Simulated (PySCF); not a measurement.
Gas-phase reaction: Se(CH3)2 + 2 HCHO (formaldehyde) → H2Se + 2 CH3CHO (ethanal)

Method: PySCF energies plus ideal-gas RRHO corrections (1 bar). † marks an energy on the PBE0/def2-TZVP geometry and frequencies; other levels use their own. 6-31G* has spherical d functions here. All species are closed-shell singlets. B3LYP is the form with VWN-RPA correlation. Se: all electrons, no relativistic terms.

HF/def2-TZVP† gives ΔH°(298 K) = -95 kJ.

Problem. What do PBE0/def2-QZVP†, B3LYP/6-31G*, r2SCAN/def2-TZVP† give?

Solution. PBE0/def2-QZVP†: -97 kJ; B3LYP/6-31G*: -91 kJ; r2SCAN/def2-TZVP†: -99 kJ. For scale, ΔH°(298 K) is -95 kJ at this level, -91 kJ at ωB97M-V/def2-TZVP†, and runs from -121 to -77 kJ over the 20 levels computed.
